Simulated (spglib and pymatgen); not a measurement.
```
CELL_PARAMETERS angstrom
     -1.75236     1.85818     6.35316
      1.75236    -1.85818     6.35316
      1.75236     1.85818    -6.35316
ATOMIC_POSITIONS crystal
  Li 0.00000 0.00000 0.00000
  Nd 0.36404 0.36404 0.00000
  Nd 0.63596 0.63596 0.00000
  H  0.00000 0.50000 0.50000
  O  0.50000 0.00000 0.50000
  O  0.82352 0.82352 0.00000
  O  0.17648 0.17648 0.00000
```

### Question
Give the reciprocal lattice vectors (with 2π) and the volume of the Brillouin zone.

### Answer
rows in 1/Å:
```
0.0000  1.6907  0.4945
1.7928  0.0000  0.4945
1.7928  1.6907  0.0000
```

Zone volume 2.998 Å⁻³.

### Question
How many irreducible k-points remain of a Γ-centred 10×10×10 mesh, with time reversal?

### Answer
171 of 1000.

Structure: Materials Project mp-24150, relaxed with DFT. By spglib and pymatgen, symprec 0.01 Å.
